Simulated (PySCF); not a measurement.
Gas-phase reaction: Mo₂O₆ + H₂O₂ + 2 HCl ⇌ 2 MoO₂(OH)₂ + 2 Cl

Method: PySCF energies plus ideal-gas RRHO corrections (1 bar). † marks an energy on the PBE0/def2-TZVP geometry and frequencies. MP2 freezes the core. Open shells (unrestricted): Cl (multiplicity 2); the rest are closed-shell singlets. Spin-orbit splitting is ignored; it lowers the true energy and changes the entropy of Cl. Mo: scalar-relativistic def2 core potential, no spin-orbit coupling. MP2 isn't extrapolated to the basis-set limit.

```csv
level,"ΔH°(298 K), kJ"
HF/def2-TZVP†,___
MP2/def2-SVP†,-17
MP2/def2-TZVPP†,___
PBE0/def2-SVP†,-59
r2SCAN/def2-TZVP†,-27
```

Some entries are withheld; supply them.


- HF/def2-TZVP†, ΔH°(298 K), kJ: -220
- MP2/def2-TZVPP†, ΔH°(298 K), kJ: 16
